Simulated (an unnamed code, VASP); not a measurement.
# Zr3B in two plane-wave programs

One calculation is typed for both programs; each brings its own data sets. How far apart do they land? The cell is generated by rule, not measured, and may not be a known phase. The cell is taken from a series of runs on this material, whose earlier steps may have relaxed, scaled, displaced or heated it; both programs get it as it stands.

Method: plane waves, with VASP 6.6.1 beside it; PBEsol, in the unnamed code.

The structure was built from a prototype and need not be the compound's stable phase.

## Step 1: Starting point

It takes space group Pm-3m (No. 221, cubic). Conventional cell: a = 4.101 Å, b = 4.101 Å, c = 4.101 Å, α = 90.00°, β = 90.00°, γ = 90.00°. Nearest to Zr lie 4 B at 2.90 Å and 8 Zr at 2.90 Å. Nearest to B lie 12 Zr at 2.90 Å. Farther neighbours are not listed.

## Step 2: unnamed code: zone-centre phonons, PBEsol

The unnamed code runs on its default PAW (the set named soft_2) files.

Second derivatives magnify differences that forces hide, and they need a tight electronic threshold.

Input file input.yaml:

```yaml
crystal:
  lattice:
    - [4.1013897644, 0.0, 0.0]
    - [0.0, 4.1013897644, 0.0]
    - [0.0, 0.0, 4.1013897644]
  atoms:
    - { symbol: Zr, position: [0.0, 0.5, 0.5] }
    - { symbol: Zr, position: [0.5, 0.0, 0.5] }
    - { symbol: Zr, position: [0.5, 0.5, 0.0] }
    - { symbol: B, position: [0.0, 0.0, 0.0] }
kpoints:
  mp_grid: { grid: [8, 8, 8] }
hamiltonian:
  xc: pbesol
scf:
  occupations: { method: methfessel_paxton, width: 0.15 }
output:
  eigenvalues: true
phonons:
  method: dfpt
  qmesh: [2, 2, 2]
  temperatures: { t_max: 1000, t_step: 50 }
  qpath:
    path:
      - [[0.0, 0.0, 0.0], [0.0, 0.5, 0.0], [0.5, 0.5, 0.0], [0.0, 0.0, 0.0], [0.5, 0.5, 0.5], [0.0, 0.5, 0.0]]
      - [[0.5, 0.5, 0.5], [0.5, 0.5, 0.0]]
    npoints: 10
```

On the command line:

```bash
dft run input.yaml --threads 8 --pin off --max-ram 14336MiB --backend cpu --events-out ev --progress --plain --runs-dir out
```

Numbers of over 12 decimals in the logs are rounded to 6 here.

The program printed:

```text
Engine: dft, aarch64-unknown-linux-gnu
Pseudopotentials: kind: paw
Pseudopotential: Zr, paw, valence charge 12, recommended cutoff 420 eV (normal), Zr.paw
Pseudopotential: B, paw, valence charge 3, recommended cutoff 420 eV (normal), B.paw
Functional definition: PBEsol
  exchange = pbesol_x
  correlation = pbesol_c
Crystal: 4 atoms, lattice volume = 68.991 Å³
Basis set: ecut = 420 eV, 1357 PW (Γ), exchange–correlation on 60×60×60 points (8 copies of the dense FFT grid, shifted against one another)
Bands: 24, of which v1, the nominal top of the filled ones, is band 20 counted from 1 (19 counted from 0)
Symmetry: 48 space group operations
k-points: 35 of 512
Non-local potential: Zr, projectors of the file, l = 0: 3, l = 1: 2, l = 2: 2, l = 3: 2
Non-local potential: B, projectors of the file, l = 0: 2, l = 1: 2, l = 2: 1
PAW form: soft (Blöchl's): semilocal exchange-correlation on the pseudo side does not see the compensation charge
PAW frozen core: Zr, regenerated for the run's functional, and the local potential with it (the file was generated under x = pbe(κ = 0.804, μ = 0.219515), c = pbe(β = 0.066725))
PAW frozen core: B, regenerated for the run's functional, and the local potential with it (the file was generated under x = pbe(κ = 0.804, μ = 0.219515), c = pbe(β = 0.066725))
PAW one-centre angular grid: Zr, 590 points (default); XC on 64 Gauss nodes
PAW one-centre angular grid: B, 110 points (default); XC on 64 Gauss nodes
Initial density: superposition of atomic densities (neutral atoms: chi_scale 0, normalization atom), corrected by the library's trained network
Initial wavefunctions: pseudopotential atomic-orbital guess
Functional: x = pbesol(κ = 0.804, μ = 0.123457), c = pbesol(β = 0.046)
SCF iter   1: F=—  HF=-12537.927442 eV  |F-HF|=—  |Δ(HF+E_count)|=         —  Δρ=5.68e-3  dr2=2.87e-2  ethr=1.77e-3  ⟨swp⟩=4.1  Hψ=3040  notcnv=0
preconditioner: auto → Kerker (q_TF=auto, 2.481 Å⁻¹)  [metal: Δε(μ)=0.036 eV  Ē_g=4.000 eV  σ=0.150 eV  W_gap=0.20  n_scr=18 (ndim 8)  ℏωp=17.3 eV  f_vac=0.000  D(μ)=3.34/eV (n_scr^D=26)]
SCF iter   2: F=—  HF=-12537.921973 eV  |F-HF|=—  |Δ(HF+E_count)|=   5.47e-3  S|Δr|=    0.00e0  Δρ=3.02e-3  dr2=6.99e-3  ethr=7.36e-5  ⟨swp⟩=1.6  Hψ=1162  notcnv=0
SCF iter   3: F=—  HF=-12537.920094 eV  |F-HF|=—  |Δ(HF+E_count)|=   1.88e-3  S|Δr|=    0.00e0  Δρ=6.70e-4  dr2=3.75e-4  ethr=1.79e-5  ⟨swp⟩=2.0  Hψ=1077  notcnv=0
SCF iter   4: F=—  HF=-12537.919999 eV  |F-HF|=—  |Δ(HF+E_count)|=   9.56e-5  S|Δr|=    0.00e0  Δρ=8.95e-5  dr2=4.45e-6  ethr=9.61e-7  ⟨swp⟩=2.5  Hψ=1225  notcnv=0
SCF iter   5: F=—  HF=-12537.919998 eV  |F-HF|=—  |Δ(HF+E_count)|=   4.24e-7  S|Δr|=    0.00e0  Δρ=1.89e-5  dr2=2.36e-7  ethr=1.14e-8  ⟨swp⟩=2.3  Hψ=1443  notcnv=0
SCF iter   6: F=—  HF=-12537.919998 eV  |F-HF|=—  |Δ(HF+E_count)|=   1.88e-7  S|Δr|=    0.00e0  Δρ=2.58e-6  dr2=3.60e-9  ethr=6.05e-10  ⟨swp⟩=2.0  Hψ=1169  notcnv=0
SCF iter   7: F=—  HF=-12537.919998 eV  |F-HF|=—  |Δ(HF+E_count)|=  2.62e-10  S|Δr|=    0.00e0  Δρ=4.23e-7  dr2=9.54e-11  ethr=9.24e-12  ⟨swp⟩=2.1  Hψ=1134  notcnv=0
SCF iter   8: F=-12537.919998 eV  HF=-12537.919998 eV  |F-HF|=1.82e-12  |Δ(HF+E_count)|=    0.00e0  S|Δr|=    0.00e0  Δρ=6.20e-8  dr2=2.35e-12  ethr=1.00e-12  ⟨swp⟩=5.1  Hψ=3751  notcnv=0
SCF 1 converged in 8 iterations: F = -12537.919998 eV  dr2 = 2.35e-12
  greatest PAW one-centre occupation: 0.997 electrons in one spin orbital (limit 2), on the Zr atom at site 2 (counted from 0), in its partial waves of l = 0
phonons: the bands overlap, so this run is a metal and interpolates without the dipole-dipole term. If the crystal is really an insulator or semiconductor, its LO-TO splitting is missing
NSCF: frozen V_eff on 35 k-points
NSCF: frozen V_eff on 125 k-points
DFPT response loops at q = (0, 0, 0) (fractional): preconditioner auto → Kerker (q_TF=auto, 2.481 Å⁻¹) (partly filled bands, converged f_vac=0.000); β = 1.00, the filter's whole step (`scf.mixing.beta` (0.50) is not read by the response loops under this deck's `scf.mixing.preconditioner`; to damp them name `kerker` or `kerker_dos`, under which they read `scf.mixing.beta`, and type it under 1.00, their step now; both keys bind the ground state too); Broyden in place of MSR1
NSCF: frozen V_eff on 250 k-points
DFPT response loops at q = (0, 0, -0.5) (fractional): mixed as the last ones told, above
NSCF: frozen V_eff on 250 k-points
DFPT response loops at q = (0, -0.5, -0.5) (fractional): mixed as the last ones told, above
NSCF: frozen V_eff on 250 k-points
DFPT response loops at q = (-0.5, -0.5, -0.5) (fractional): mixed as the last ones told, above
SCF converged after 8 iterations
Stability not checked: this state was not tested for a lower state beside it, because cold or Methfessel-Paxton smearing, or corrected tetrahedra, fill the levels in a way that the test cannot read (fill_not_monotonic; see scf.lower_state_search)
Free energy (F): -12537.919998 eV
Harris-Foulkes:  -12537.919998 eV  (|F-HF|=1.82e-12)
Internal energy: -12537.916167 eV  (E = F + TS)
E sigma→0 (E₀):  -12537.919040 eV
Entropy (-TS):   -0.003832 eV (-0.958 meV/atom)
Fermi energy:    15.114282 eV
--- Per-component energies (eV) ---
  E_band       = -211.601330
  E_kinetic    = 1051.331728
  E_local      = -1851.878512  (includes V_loc(G=0)·N_el)
  E_nonlocal   = 260.463999
  E_hartree    = 594.595006
  E_xc         = -514.905017
  E_vxc        = -611.420424  (∫ρ·V_xc dr)
  E_paw        = -8777.119804  (= ΣΔE_a)
  E_vpaw       = -249.288193  (= ΣTr[D̂ρ^β])
  E_aug_tail   = 0.000068  (compensation charges beyond the density's cutoff)
  E_ewald      = -3300.915506
  E_core_change = 0.511872  (= ΣΔE_core)
  E_smearing   = -0.003832  (= −TS)
  E_closure    = 0.000000  (closes the sum)
  Σ components = -12537.919998   (vs F -12537.919998, Δ=0.00e0)
--- Band table (eV; the first three rows and the last of 35) ---
  k-point 0: bands = [... 16 lower, 12.9792, 12.9792, 12.9792, 15.4818, 15.4818, 15.4818, 18.1748, 18.1748]
  k-point 1: bands = [... 16 lower, 13.0433, 13.0489, 13.1113, 15.3662, 15.3662, 15.4176, 17.9582, 18.5641]
  k-point 2: bands = [... 16 lower, 13.1474, 13.2360, 13.7109, 15.3423, 15.3423, 15.5583, 17.4479, 19.0345]
  k-point 34: bands = [... 16 lower, 14.2072, 14.2072, 14.2072, 15.9245, 15.9245, 15.9245, 17.7762, 17.7762]
--- Phonons (Γ-DFPT): 3 representative perturbations + reference (Σ response iterations 9) ---
  ASR residual: 1.284e-5 → 0.000e0 eV/Å²; symmetrization residual: 9.407e-7 eV/Å²
  ASR residual per site (eV/Å²): 9.01e-6 9.01e-6 9.01e-6 1.28e-5
  Γ frequencies (cm⁻¹): 0.00 0.00 0.00 165.49 165.49 165.49 177.43 177.43 177.43 253.59 253.59 253.59
--- Phonons (arbitrary-q DFPT): 4 irreducible q on the 2×2×2 mesh ---
  q = [0.0000, 0.0000, 0.0000] (star 1, of the zone-centre solve; hermiticity 1.34e-7, symmetrization 2.77e-13): -0.00 -0.00 0.00 165.49 165.49 165.49 177.43 177.43 177.43 253.59 253.59 253.59
  q = [0.0000, 0.0000, -0.5000] (star 3, 7 solved perturbations in 775 linear systems a pass and spin channel, the states on 125 of 512 k-point pairs; hermiticity 1.23e-7, symmetrization 7.95e-14): 80.81 89.35 89.35 108.15 108.15 139.87 178.27 178.27 204.57 245.70 245.70 290.02
  q = [0.0000, -0.5000, -0.5000] (star 3, 7 solved perturbations in 775 linear systems a pass and spin channel, the states on 125 of 512 k-point pairs; hermiticity 3.27e-9, symmetrization 4.03e-14): -71.81 111.65 111.65 119.17 119.17 119.27 193.92 195.78 220.27 263.44 264.07 264.07
  q = [-0.5000, -0.5000, -0.5000] (star 1, 3 solved perturbations in 275 linear systems a pass and spin channel, the states on 125 of 512 k-point pairs; hermiticity 2.23e-8, symmetrization 1.52e-13): 55.55 55.55 76.80 76.80 76.80 128.37 128.37 128.37 285.30 285.30 285.30 299.53
  sum rule: each row above includes the acoustic sum rule's correction from the zone centre's row sums; it moved no ω² by more than (0.57 cm⁻¹)²
  mesh force constants: q→R imaginary residual 3.91e-19; ASR residual 1.284e-5 → 0.000e0 eV/Å²; symmetrization residual 2.842e-14 eV/Å²
  interpolated dispersion: 62 rows × 12 modes
  density of states and harmonic sums: on the 16×16×16 q-mesh, interpolated from the force constants of a 2×2×2 supercell (no non-analytic term)
  largest difference from the sums on the solved wave vectors: F 1.36e-1 eV, S 1.79e-4 and C_V 4.38e-5 eV/K
  zero-point energy: 0.121156 eV/cell   skipped modes (ω ≤ 0): 43, of them read as no rigid motion or as one in doubt: 40 (2.424e-1 modes/cell left out, lowest -71.81 cm⁻¹)   left out of the sums: 2.03e-2 of the cell's modes: C_V's classical limit lies that fraction below 3 k_B per atom; for a crystal, a wire or a layer, F and S can be off by more, and a phonons.interpolated_qmesh denser along its periods is the remedy for the sampling
```

Wall time 64 s (8 threads of Arm Neoverse V1, shared host); peak memory 0.94 GiB.

(Part 1 of 2 ends here.)

[Lines on the potential files, build, host, timing and source positions are cut from VASP's logs without a mark.]

[Logs are printed without paths, hosts, clocks, repeated set-up lines and the standing remarks that a program may print on its own settings, such as how far it seeks lower states.]

[Hosts, paths, dates, database ids (printed as entryN), source tags and the programs' standing remarks are cut or masked in the printed files.]

[VASP runs that did not converge can be left out without a line of their own.]
